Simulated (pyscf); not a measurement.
# Routes from Cl–GeH(Cl)–Cl (SMILES [Cl][GeH]([Cl])[Cl]) + H₂O (SMILES O)

Candidate steps break at most two bonds and form at most two. Each was searched with GFN2-xTB (tblite) first. Structures and frequencies: ωB97X-D3(BJ)/def2-SVP in PySCF. Energies: ωB97M-D3(BJ)/def2-TZVP, kJ/mol, from the separated reactants, singlet surface; ΔG‡ with ideal gas, 1 atm, RRHO with modes under 100 cm⁻¹ raised to 100, one conformer, R ln 2 for chiral ones without a mode under 150 cm⁻¹.

```
products                               type    ΔE‡     ΔE  ΔG‡ 298 K  ΔG‡ 900 K  ν‡ (cm⁻¹)
---------------------  --------------------  -----  -----  ---------  ---------  ---------
HCl + HO–GeH(Cl)–Cl    four-centre exchange   77.5  +25.9      114.2      202.5       520i
HO–Ge(Cl)(Cl)–Cl + H₂  four-centre exchange  178.2  -15.0      211.9      297.7      1527i
```

Row 1: On the product side the descent ends in a complex, 20.8 kJ/mol under the separated species and 66.4 kJ/mol under the saddle at ωB97X-D3(BJ)/def2-TZVP. Row 2: On the reactant side the descent ends in a complex (not fully relaxed), 24.0 kJ/mol under the separated species and 200.4 kJ/mol under the saddle at ωB97X-D3(BJ)/def2-TZVP. 

Plain bond fissions and candidates not yet searched are not listed, and one of them may be faster. Each barrier is that of the saddle found; lower ones may exist. Elements up to Kr have no core potential and no relativistic terms here.
